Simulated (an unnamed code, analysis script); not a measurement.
Records of electronic-structure calculations.

```json
{"subject": "MnAs: spin spirals and exchange", "lattice_ang": [[3.71, 0.0, 0.0], [-1.855, 3.213, 0.0], [0.0, 0.0, 5.691]], "atoms": [["Mn", 0.0, 0.0, 0.0], ["Mn", 0.0, 0.0, 0.5], ["As", 0.3333, 0.6667, 0.25], ["As", 0.6667, 0.3333, 0.75]], "method": "PBEsol, PAW set soft_1 (files made for PBE); spin spirals by the generalised Bloch theorem, no spin–orbit coupling (and 2 further levels or steps)", "program": "unnamed code and analysis script 1", "settings_of_one_run": "cutoff 420 eV, 12×12×8 k-mesh, Fermi-Dirac occupations, smearing width 0.05 eV, cone angle 90 °, directions locked on, wavevectors 10, starting moments 3.11 3.11 0 0 μB", "notes": "The database entry behind the starting cell differs from later determinations by our own check (0.1 to 0.3 % short, probably kX units). The program’s warnings: symmetry auto disabled. No spin model is given, since this treatment keeps to cells with one magnetic atom. States with other phases between the sublattices can lie lower than any point of this path. In doubt: the program’s search for lower states was switched off, so a lower magnetic state than those reached may exist.", "results": {"lowest_point_of_the_path": "q = 0", "highest_point": "101 meV a magnetic atom"}}
```

Wall times in the study that this comes from, which may hold more runs than are used here (unnamed code, MnAs, 4 atoms, cutoff 420 eV), on shared hosts:

| run | level | k-mesh | hardware | runs | wall time |
| --- | --- | --- | --- | --- | --- |
| SCF | PBEsol, spin-polarised | 8×8×6 | 1 thread of Arm Neoverse V1 | 2 | 16 to 20 s each |
| SCF, from a saved state | PBEsol, spin-polarised | 12×12×7 | 4 threads of Arm Neoverse V1 | 1 | 4.9 s |
| SCF, from a saved state | PBEsol, spin spiral | 12×12×8 | 2 threads of Arm Neoverse V1 | 10 | 9.1 to 13 min each |

Each time is that of one step. Some steps read the files of earlier runs, which need not all be listed here.

[Logs and program files are shortened in this print: banners, set-up blocks, solver, clock and traceback lines can be left out without a mark of their own.]

[Logs are printed without paths, hosts, clocks, repeated set-up lines and the standing remarks that a program may print on its own settings, such as how far it seeks lower states.]

[Hosts, paths, dates, database ids (printed as entryN), source tags and the programs' standing remarks are cut or masked in the printed files.]
